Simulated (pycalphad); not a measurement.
Source of the numbers: pycalphad with the COST 507 light-alloy database (1999); pressure 1 atm. These are 1990s assessments: newer ones move some temperatures and phases. Phase fractions are per mole of atoms. Kinetics are ignored, which matters at the lower temperatures.

Task: Give the equilibrium state of Ti-5.4Fe (at.%) at 1502 °C.

Result: 
```
T = 1775.00 K, P = 101325 Pa, N = 1 mol of atoms
G = -110048 J/mol, H = 52310 J/mol, S = 91.47 J/(mol K)  (SER reference)
chemical potentials (J/mol): Ti -106003, Fe -180902
phase             fraction      x(Ti)      x(Fe)
BCC_A2              0.6205     0.9669     0.0331
LIQUID              0.3795     0.9118     0.0882
```

Task: Give the equilibrium state of Ti-5.4Fe (at.%) at 602 °C.

Result: hcp, fraction 0.523, with 0.07 Fe at.%; bcc, fraction 0.477, with 11.3 Fe at.%.

BCC_A2 is bcc.
